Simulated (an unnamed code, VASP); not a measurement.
# HfGe: VASP beside the unnamed code, part 2 of 2

Aim: how closely do two programs agree when they are given the same cell, functional and k mesh? The cell is generated by rule, not measured, and may not be a known phase. The cell is taken from a series of runs on this material, whose earlier steps may have relaxed, scaled, displaced or heated it; both programs get it as it stands.

VASP 6.6.1 and the unnamed code.

So far: The starting structure; the unnamed code: relaxation of cell and atoms, PBEsol; VASP: relaxation of cell and atoms, PBEsol.

### 3. VASP: relaxation of cell and atoms, PBEsol (continued)

Level of this step: PBEsol; plane waves and PAW (Hf_pv, Ge_d); invented cell (VASP).

Numbers of over 12 decimals in the logs are rounded to 6 here.

Parts of OUTCAR (step 3):

```text
ion  position               nearest neighbor table
   1  0.047  0.047  0.500-   4 2.69   3 2.69   4 2.87   4 2.87   3 2.87   3 2.87   4 3.05   3 3.05
                             2 3.34   2 3.34
   2  0.953  0.953  0.000-   3 2.69   4 2.69   3 2.87   4 2.87   3 2.87   4 2.87   3 3.05   4 3.05
                             1 3.34   1 3.34
   3  0.500  0.500  0.250-   1 2.69   2 2.69   2 2.87   2 2.87   1 2.87   1 2.87   2 3.05   1 3.05

  LATTYP: Found a simple tetragonal cell.
 ALAT       =     3.3060230000
 C/A-ratio  =     1.9999996975

 Subroutine GETGRP returns: Found  8 space group operations
 (whereof  4 operations were pure point group operations)

The static configuration has the point symmetry C_2v.
 The point group associated with its full space group is D_2h.

 Found    172 irreducible k-points:

   k-points           NKPTS =    172   k-points in BZ     NKDIM =    172   number of bands    NBANDS=     30

   dimension x,y,z NGX =    24 NGY =   24 NGZ =   48
   dimension x,y,z NGXF=    48 NGYF=   48 NGZF=   96

   ENCUT  =  500.0 eV  36.75 Ry    6.06 a.u.   6.03  6.03 12.06*2*pi/ulx,y,z

   NELECT =      48.0000    total number of electrons

 k-points in reciprocal lattice and weights: Automatic mesh
   0.00000000  0.00000000  0.00000000       0.001
   0.08333333  0.00000000  0.00000000       0.005
   0.16666667  0.00000000  0.00000000       0.005
   0.25000000  0.00000000  0.00000000       0.005
   0.33333333  0.00000000  0.00000000       0.005
   0.41666667  0.00000000  0.00000000       0.005
   0.50000000  0.00000000  0.00000000       0.002
   0.08333333  0.08333333  0.00000000       0.002
  -0.08333333  0.08333333  0.00000000       0.002
[...]
0.50000000  0.41666667  0.50000000       0.005
   0.50000000  0.50000000  0.50000000       0.001

 average (electrostatic) potential at core
       1 -35.3145       2 -35.3146       3 -71.8513       4 -71.8513

 E-fermi :   6.5911

 k-point     1 :       0.0000    0.0000    0.0000
  band No.  band energies     occupation
    ...
     20       4.4578      2.00000
     21       5.6838      2.00000
     22       5.9690      2.00010
     23       6.3224      2.06722
     24       6.3378      2.07041
     25       8.7705     -0.00000
     26       8.8988     -0.00000
     27       9.4548     -0.00000
     28       9.8711     -0.00000
     29       9.9629     -0.00000
    ...

 k-point     2 :       0.0833    0.0000    0.0000
  band No.  band energies     occupation
    ...
     20       4.5682      2.00000
     21       5.6003      2.00000
     22       6.0277      2.00050
     23       6.0872      2.00212
     24       6.2019      2.01895
     25       8.4831     -0.00000
     26       8.8944     -0.00000
     27       9.1353     -0.00000
     28       9.6683     -0.00000
     29       9.7580     -0.00000
    ...

 k-point     3 :       0.1667    0.0000    0.0000
  band No.  band energies     occupation
    ...
     20       4.8009      2.00000
     21       5.1098      2.00000
     22       5.4935      2.00000
     23       5.7560      2.00000
     24       6.1396      2.00638
     25       8.1514     -0.00000
     26       8.4535     -0.00000
     27       9.0441     -0.00000
     28       9.1757     -0.00000
     29       9.9661     -0.00000
    ...

  Total        0.0028790      0.0028790     -0.0135002      0.0120949      0.0000000      0.0000000
  in kB        0.0635850      0.0635850     -0.2981626      0.2671250      0.0000000      0.0000000
  external PRESSURE =      -0.0569976 kB  Pullay stress =       0.0000000 kB

  energy-cutoff  :      500.00
  volume of cell :       72.54
      direct lattice vectors                 reciprocal lattice vectors
     3.124322957  0.361684736  0.000000000     0.324416969 -0.037555870  0.000000000
     0.361684736  3.124322957  0.000000000    -0.037555870  0.324416969  0.000000000
     0.000000000  0.000000000  7.532608781     0.000000000  0.000000000  0.132756131

 POSITION                                       TOTAL-FORCE (eV/Angst)
 -----------------------------------------------------------------------------------
      0.11844      0.11844      3.76630         0.000036      0.000036      0.000000
      3.36757      3.36757      0.00000        -0.000036     -0.000036      0.000000
      1.74300      1.74300      1.88315        -0.000000      0.000000     -0.000000
      1.74300      1.74300      5.64946         0.000000      0.000000      0.000000
 -----------------------------------------------------------------------------------
    total drift:                                0.000771      0.000771     -0.000080

  FREE ENERGIE OF THE ION-ELECTRON SYSTEM (eV)
  ---------------------------------------------------
  free  energy   TOTEN  =       -33.0367511722 eV

  energy  without entropy=      -33.0370036869  energy(sigma->0) =      -33.03683534

 reached required accuracy - stopping structural energy minimisation

 total charge
# of ion       s       p       d       tot
------------------------------------------
    1        0.313   6.400   1.701   8.415
    2        0.313   6.400   1.701   8.415
    3        1.152   1.289  10.028  12.470
    4        1.152   1.289  10.028  12.470
--------------------------------------------------
tot          2.930  15.379  23.459  41.769

[... 3 further parts left out ...]
```

Harder data sets than Hf_pv exist (the GW ones), and pressures, volumes and forces can shift noticeably with them.

### 4. Comparison

Known differences besides the potentials themselves: the data sets hold 80 valence electrons in the unnamed code (on its default PAW (the set named soft_2) files) and 48 in VASP; the cutoff is 420 eV in the unnamed code and 500 eV in VASP; the unnamed code makes its cores anew for this functional, VASP keeps those of its PBE data sets; the unnamed code adds a Pulay correction to the stress that steers its cell, VASP none. Total energies have different zeros and are not compared.

Compared:

| quantity | unnamed code | VASP | difference |
| --- | --- | --- | --- |
| volume (Å³) | 72.80 | 72.54 | +0.35 % |
| edge a after relaxation, in the typed setting (Å) | 3.149 | 3.145 | +0.11 % |
| edge c after relaxation, in the typed setting (Å) | 7.547 | 7.533 | +0.20 % |

### 5. What came out

```yaml
difference_in_volume_relaxation_of_cell_and_atoms_pbesol: 0.35 %
```

What this shows: The difference in volume is 0.35 % (relaxation of cell and atoms, PBEsol), within the 1.2 % picked in this series as the mark of a large difference, as far as the stopping tolerances let one tell. The data sets hold unlike numbers of valence electrons (80 in the unnamed code and 48 in VASP), so part of the differences may come from the potentials. Such differences can come from data sets, numerical settings and the points named under the comparisons, not from the functional's error against experiment.

[Lines on the potential files, build, host, timing and source positions are cut from VASP's logs without a mark.]

[Logs are printed without paths, hosts, clocks, repeated set-up lines and the standing remarks that a program may print on its own settings, such as how far it seeks lower states.]

[Hosts, paths, dates, database ids (printed as entryN), source tags and the programs' standing remarks are cut or masked in the printed files.]

[VASP runs that did not converge can be left out without a line of their own.]
